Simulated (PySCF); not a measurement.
Gas-phase reaction: Ge₃H₈ + GeH₄ ⇌ 2 Ge₂H₆

Energies from PySCF, thermal terms from the rigid-rotor harmonic-oscillator model, ideal gas at 1 bar. † marks an energy on the PBE0/def2-TZVP geometry and frequencies; other levels use their own. MP2 freezes the core. All species are closed-shell singlets. Ge: all electrons, no relativistic terms. MP2 isn't extrapolated to the basis-set limit; its ΔH°(298 K) is 7.8 kJ in def2-SVP and 7.8 kJ in def2-TZVPP. The harmonic model lacks anharmonicity and excited electronic states, which grow with temperature; levels with a mode under 35 cm⁻¹ are left out. Internal rotation in Ge₃H₈, Ge₂H₆ is treated as a harmonic vibration of one conformer, which makes the entropy rough.

```json
[
 {"level": "BLYP/def2-TZVP†", "ΔE electronic, kJ": "2", "ΔH°(298 K), kJ": "2", "ΔS°(298 K), J/K": "-4", "ΔG°(1000 K), kJ": "6"},
 {"level": "MP2/def2-SVP†", "ΔE electronic, kJ": "8", "ΔH°(298 K), kJ": "8", "ΔS°(298 K), J/K": "-4", "ΔG°(1000 K), kJ": "12"},
 {"level": "PBE0/def2-QZVP†", "ΔE electronic, kJ": "3", "ΔH°(298 K), kJ": "3", "ΔS°(298 K), J/K": "-4", "ΔG°(1000 K), kJ": "7"},
 {"level": "PBE0/def2-TZVP", "ΔE electronic, kJ": "3", "ΔH°(298 K), kJ": "3", "ΔS°(298 K), J/K": "-4", "ΔG°(1000 K), kJ": "7"},
 {"level": "r2SCAN/def2-TZVP†", "ΔE electronic, kJ": "4", "ΔH°(298 K), kJ": "4", "ΔS°(298 K), J/K": "-4", "ΔG°(1000 K), kJ": "8"},
 {"level": "LDA/def2-TZVP†", "ΔE electronic, kJ": "4", "ΔH°(298 K), kJ": "3", "ΔS°(298 K), J/K": "-4", "ΔG°(1000 K), kJ": "7"}
]
```
ΔH° is lowest at BLYP/def2-TZVP† and highest at MP2/def2-SVP†. No reference value is set beside these.
